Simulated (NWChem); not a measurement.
```
                     SMILES  formula  geometry optimised at
-  ------------------------  -------  ---------------------
A                  Br[Te]Br    TeBr2          PBE0/def2-SVP
B                   Br[Se]I    SeIBr          PBE0/def2-SVP
C                  CB1C=NC1   C3H6BN          PBE0/def2-SVP
D  [OH][Sn]([OH])([OH])[SH]  SnH4SO3          PBE0/def2-SVP
```

**Question.** Rank by dipole moment, lowest first, as NWChem gives it at BP86/def2-SVP; def2 core potentials past Kr. Flexible species stand in one conformer each, which need not be the lowest.

**Answer.** B (0.51 D), D (0.86 D), C (1.18 D), A (1.50 D)
